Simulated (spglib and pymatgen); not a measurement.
Space group P-62m (No. 189); a = b = 7.007 Å, c = 4.212 Å, α = β = 90.00°, γ = 120.00°

| atom | site | symmetry | x | y | z |
|---|---|---|---|---|---|
| Li | 3g | m2m | 0.7673 | 0.7673 | 0.5000 |
| Ho | 3f | m2m | 0.0000 | 0.5763 | 0.0000 |
| Ge | 2d | -6.. | 0.3333 | 0.6667 | 0.5000 |
| Ge | 1a | -62m | 0.0000 | 0.0000 | 0.0000 |

Question: Generate every atomic position in the conventional cell.

Answer: 9 atoms, in fractional coordinates:

| atom | x | y | z |
|---|---|---|---|
| Li | 0.0000 | 0.2327 | 0.5000 |
| Li | 0.2327 | 0.0000 | 0.5000 |
| Li | 0.7673 | 0.7673 | 0.5000 |
| Ho | 0.0000 | 0.5763 | 0.0000 |
| Ho | 0.4237 | 0.4237 | 0.0000 |
| Ho | 0.5763 | 0.0000 | 0.0000 |
| Ge | 0.3333 | 0.6667 | 0.5000 |
| Ge | 0.6667 | 0.3333 | 0.5000 |
| Ge | 0.0000 | 0.0000 | 0.0000 |

Structure: Materials Project mp-15820, relaxed with DFT. (spglib and pymatgen; tolerance 0.01 Å.)
